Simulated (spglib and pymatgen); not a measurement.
# Er(BC)2 structure problem

Input:

```cif
data_C4B4Er2
_chemical_formula_sum 'Er2 B4 C4'
_space_group_name_H-M_alt 'P 1'
_space_group_IT_number 1
_cell_length_a 5.31561
_cell_length_b 5.31561
_cell_length_c 3.50919
_cell_angle_alpha 90.000
_cell_angle_beta 90.000
_cell_angle_gamma 90.000
loop_
_space_group_symop_operation_xyz
  'x, y, z'
loop_
_atom_site_label
_atom_site_type_symbol
_atom_site_fract_x
_atom_site_fract_y
_atom_site_fract_z
_atom_site_occupancy
Er1 Er 0.50000 0.50000 0.00000 1
Er2 Er 0.00000 0.00000 0.00000 1
B1 B 0.63600 0.13600 0.50000 1
B2 B 0.36400 0.86400 0.50000 1
B3 B 0.86400 0.63600 0.50000 1
B4 B 0.13600 0.36400 0.50000 1
C1 C 0.66265 0.83735 0.50000 1
C2 C 0.33735 0.16265 0.50000 1
C3 C 0.16265 0.66265 0.50000 1
C4 C 0.83735 0.33735 0.50000 1
```

**Question.** Determine the space group and list the independent atoms.

**Answer.** Tetragonal, point group 4/mmm, Pearson symbol tP10; the primitive cell holds 10 atoms. Sites, in one of the equivalent choices of origin:

Space group P4/mbm (No. 127); a = b = 5.3156 Å, c = 3.5092 Å, α = β = γ = 90.00°

| atom | site | symmetry | x | y | z |
|---|---|---|---|---|---|
| Er | 2a | 4/m.. | 0.0000 | 0.0000 | 0.0000 |
| B | 4h | m.2m | 0.1360 | 0.3640 | 0.5000 |
| C | 4h | m.2m | 0.3374 | 0.1626 | 0.5000 |

Structure: Materials Project mp-10856, relaxed with DFT. (spglib and pymatgen; tolerance 0.01 Å.)
